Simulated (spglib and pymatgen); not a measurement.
Total pair distribution g(r) of the ideal crystal, all pairs weighted alike, broadened by a Gaussian of σ = 0.08 Å:

(r (Å), g(r)): (1.1, 0.00); (1.2, 0.06); (1.3, 1.13); (1.4, 4.47); (1.5, 3.74); (1.6, 0.66); (1.7, 0.02); (1.8, 0.00); (1.9, 0.00); (2.0, 0.00); (2.1, 0.00); (2.2, 0.00); (2.3, 0.14); (2.4, 1.53); (2.5, 3.97); (2.6, 3.52); (2.7, 1.48); (2.8, 0.83); (2.9, 1.24); (3.0, 0.49); (3.1, 0.04); (3.2, 0.00); (3.3, 0.00); (3.4, 0.02); (3.5, 0.30); (3.6, 1.02); (3.7, 1.11); (3.8, 1.45); (3.9, 0.93); (4.0, 0.13); (4.1, 0.02); (4.2, 0.36); (4.3, 1.93); (4.4, 2.77); (4.5, 1.40); (4.6, 1.07); (4.7, 0.54); (4.8, 0.10); (4.9, 0.65); (5.0, 2.35); (5.1, 2.27); (5.2, 1.71); (5.3, 1.08); (5.4, 0.19); (5.5, 0.13); (5.6, 0.72); (5.7, 1.34); (5.8, 1.69); (5.9, 0.86); (6.0, 0.25)

Q: To which candidate does the pair distribution belong?
A. YbTl, Pm-3m (No. 221), a = b = c = 3.8599 Å, α = β = γ = 90.00°
B. YbO, Fm-3m (No. 225), a = b = c = 4.7491 Å, α = β = γ = 90.00°
C. YbC6, P6₃/mmc (No. 194), a = b = 4.3422 Å, c = 8.7656 Å, α = β = 90.00°, γ = 120.00°
D. W2C, Pbcn (No. 60), a = 4.7563 Å, b = 6.1110 Å, c = 5.2373 Å, α = β = γ = 90.00°

A: C, YbC6, P6₃/mmc (No. 194), a = b = 4.3422 Å, c = 8.7656 Å, α = β = 90.00°, γ = 120.00°

Other candidates: YbTl, DFT-relaxed, Materials Project mp-11576; YbO, DFT-relaxed, Materials Project mp-1216; W2C, DFT-relaxed, Materials Project mp-2034.

Structure: Materials Project mp-1103975, relaxed with DFT. Worked out with spglib and pymatgen to 0.01 Å.
